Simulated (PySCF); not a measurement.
Gas-phase reaction: 3 SnH₄ + 2 SnO → 5 SnH₂ + 2 OH

Computed with PySCF (xtb for GFN2) and rigid-rotor harmonic-oscillator thermochemistry at 1 bar. † marks an energy on the PBE0/def2-TZVP geometry and frequencies; other levels use their own. MP2 and CCSD(T) freeze the core. Open shells (unrestricted): OH (multiplicity 2, electronic degeneracy 4); the rest are closed-shell singlets. GFN2 has no spin-polarisation term. Spin-orbit splitting is ignored; it lowers the true energy and changes the entropy of OH. Sn: scalar-relativistic def2 core potential, no spin-orbit coupling. SnH₂: computed as isolated molecules; such fragments, hydroxides, amides, oligomers or adducts are transient or little studied in the gas. MP2 isn't extrapolated to the basis-set limit; its ΔH°(298 K) is 842.2 kJ in def2-SVP and 882.4 kJ in def2-TZVPP. CCSD(T) isn't extrapolated to the basis-set limit; its ΔH°(298 K) is 705.1 kJ in def2-SVP and 765.0 kJ in def2-TZVPP. The harmonic model lacks anharmonicity and excited electronic states, which grow with temperature; levels with a mode under 35 cm⁻¹ are left out. Warning, large T1 diagnostic: SnO (CCSD(T)/def2-SVP†).

ΔH° and ΔS° at 298 K: CCSD(T)/def2-SVP† 705 kJ, 366 J/K; GFN2-xTB 573 kJ, 371 J/K; HF/def2-TZVP† 360 kJ, 366 J/K; M06-2X/def2-TZVP† 698 kJ, 366 J/K; MP2/def2-SVP† 842 kJ, 366 J/K; MP2/def2-TZVPP† 882 kJ, 366 J/K.

Problem. With the heat capacities included, give log10 K (1 bar) at 600, 1200, 1400, 1800, 2500 K from CCSD(T)/def2-SVP†, GFN2-xTB, HF/def2-TZVP†, M06-2X/def2-TZVP†, MP2/def2-SVP†, MP2/def2-TZVPP†.

Solution. 
```
T (K)  CCSD(T)/def2-SVP†  GFN2-xTB  HF/def2-TZVP†  M06-2X/def2-TZVP†  MP2/def2-SVP†  MP2/def2-TZVPP†
-----  -----------------  --------  -------------  -----------------  -------------  ---------------
600                -42.1     -30.3          -12.0              -41.5          -54.1            -57.6
1200               -11.5      -5.3            3.5              -11.2          -17.5            -19.3
1400                -7.2      -1.8            5.6               -7.0          -12.4            -13.9
1800                -1.6       2.8            8.4               -1.4           -5.6             -6.7
2500                 3.8       7.2           11.0                3.9            0.9              0.1
```
